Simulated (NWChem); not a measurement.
|  | SMILES | formula | geometry optimised at |
|---|---|---|---|
| A | [SiH3]c1cncs1 | C3H5NSSi | PBE0/def2-SVP |
| B | C=C/C=C(\F)Cl | C4H4ClF | PBE-D3(BJ)/def2-SVP |
| C | [SiH3]CO[SiH3] | CH8OSi2 | PBE0/def2-SVP |
| D | C/N=C/C[SiH3] | C3H9NSi | B3LYP/6-31G* (spherical d) |

### Question
Rank by lowest singlet excitation energy, lowest first, as NWChem gives it at PBE/3-21G, TDA. Flexible species stand in one conformer each, which need not be the lowest.

### Answer
A (4.55 eV), D (5.20 eV), B (5.69 eV), C (6.15 eV)
